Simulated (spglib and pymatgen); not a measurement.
Simulated powder pattern, Cu Kα, λ = 1.54184 Å (kinematic, ideal powder, no thermal factors, no anomalous dispersion; the 14 strongest lines at most, above 1 %, up to 2θ = 90°):

| 2θ (°) | I/Imax (%) |
|---|---|
| 23.39 | 22 |
| 27.07 | 27 |
| 34.69 | 100 |
| 36.08 | 30 |
| 37.36 | 88 |
| 41.11 | 29 |
| 44.55 | 17 |
| 49.92 | 42 |
| 51.86 | 18 |
| 56.75 | 27 |
| 67.42 | 24 |
| 68.22 | 12 |
| 74.85 | 26 |
| 77.32 | 24 |

Q: Pick the candidate that matches the pattern.
(A) ZrBRh3, Pm-3m (No. 221), a = b = c = 4.1133 Å, α = β = γ = 90.00°
(B) ZrSiIr, Pnma (No. 62), a = 6.5692 Å, b = 3.9651 Å, c = 7.3956 Å, α = β = γ = 90.00°
(C) ZrB4Ir3, P6₃/m (No. 176), a = b = 7.6061 Å, c = 3.5259 Å, α = β = 90.00°, γ = 120.00°
(D) ZrGeIr, Pnma (No. 62), a = 6.6073 Å, b = 4.0443 Å, c = 7.5425 Å, α = β = γ = 90.00°

A: C, ZrB4Ir3, P6₃/m (No. 176), a = b = 7.6061 Å, c = 3.5259 Å, α = β = 90.00°, γ = 120.00°

Other candidates: ZrBRh3, DFT-relaxed, Materials Project mp-1068661; ZrGeIr, DFT-relaxed, Materials Project mp-1095472; ZrSiIr, DFT-relaxed, Materials Project mp-1102869.

Structure: Materials Project mp-1190085, relaxed with DFT. (spglib and pymatgen; tolerance 0.01 Å.)
